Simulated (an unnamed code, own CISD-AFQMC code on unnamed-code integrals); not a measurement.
H2BO, SMILES `[BH-]O` (excited triplet; H–B–O–H torsion 0°) (charge -1, multiplicity 3). This triplet is an excited state, 0.67 eV above the relaxed singlet at the level frozen-core CCSD(T)/aug-cc-pVTZ // B3LYP-D3(BJ)/def2-TZVPD (unnamed code).

Cartesian coordinates (Å):
```xyz
4

B      0.5760     0.4618     0.0823
O     -0.7419     0.4245     0.0817
H      1.3517    -0.4401    -0.0874
H     -1.1858    -0.4461    -0.0766
```
Charge -1, spin multiplicity 3.

Frozen-core energies in aug-cc-pVDZ from the unnamed code at a geometry from B3LYP-D3(BJ)/def2-TZVPD; the HF reference has <S^2> = 2.00 and the T1 diagnostic is 0.024.

```json
[
 {"level": "HF", "energy (Ha)": "-100.66668"},
 {"level": "MP2", "energy (Ha)": "-100.94097"},
 {"level": "CCSD", "energy (Ha)": "-100.95779"},
 {"level": "CCSD(T)", "energy (Ha)": "-100.96675"}
]
```

Estimate the energies of CCSDT, phaseless AFQMC, CISD trial (own CISD-AFQMC code on the unnamed code integrals; ±0.27 mHa) and CCSDT(Q), and give each level's difference from CCSDT(Q).


```json
[
 {"level": "MP2", "energy (Ha)": "-100.94097", "difference from CCSDT(Q) (mHa)": "27.19"},
 {"level": "CCSD", "energy (Ha)": "-100.95779", "difference from CCSDT(Q) (mHa)": "10.36"},
 {"level": "CCSD(T)", "energy (Ha)": "-100.96675", "difference from CCSDT(Q) (mHa)": "1.40"},
 {"level": "CCSDT", "energy (Ha)": "-100.96746", "difference from CCSDT(Q) (mHa)": "0.69"},
 {"level": "phaseless AFQMC, CISD trial (own CISD-AFQMC code on the unnamed code integrals; ±0.27 mHa)", "energy (Ha)": "-100.96812", "difference from CCSDT(Q) (mHa)": "0.03"},
 {"level": "CCSDT(Q)", "energy (Ha)": "-100.96815", "difference from CCSDT(Q) (mHa)": "0.00"}
]
```
